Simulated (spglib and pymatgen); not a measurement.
Space group C2/c (No. 15); a = 7.726 Å, b = 9.872 Å, c = 12.030 Å, α = γ = 90.00°, β = 105.11°

| atom | site | symmetry | x | y | z |
|---|---|---|---|---|---|
| La | 4e | 2 | 0.0000 | 0.0349 | 0.7500 |
| Sc | 8f | 1 | 0.0488 | 0.2504 | 0.0255 |
| Sc | 4e | 2 | 0.0000 | 0.4247 | 0.2500 |
| B | 8f | 1 | 0.2463 | 0.0249 | 0.5005 |
| B | 8f | 1 | 0.2987 | 0.1952 | 0.2742 |
| O | 8f | 1 | 0.1623 | 0.2709 | 0.2058 |
| O | 8f | 1 | 0.0993 | 0.0912 | 0.4334 |
| O | 8f | 1 | 0.2984 | 0.0577 | 0.2594 |
| O | 8f | 1 | 0.2537 | 0.3853 | 0.0053 |
| O | 8f | 1 | 0.0692 | 0.2376 | 0.6475 |
| O | 8f | 1 | 0.1104 | 0.4056 | 0.4315 |

Primitive lattice vectors (Å):
```
 3.8628  -4.9358   0.0000
 3.8628   4.9358   0.0000
-3.1359   0.0000  11.6144
```

### Question
Give the reciprocal lattice vectors (with 2π) and the volume of the Brillouin zone.

### Answer
rows in 1/Å:
```
 0.8133  -0.6365   0.2196
 0.8133   0.6365   0.2196
 0.0000   0.0000   0.5410
```

Zone volume 0.5601 Å⁻³.

### Question
How many irreducible k-points remain of a Γ-centred 6×6×4 mesh, with time reversal?

### Answer
47 of 144.

Coordinates from mp-6217 of the Materials Project (computed, not measured). By spglib and pymatgen, symprec 0.01 Å.
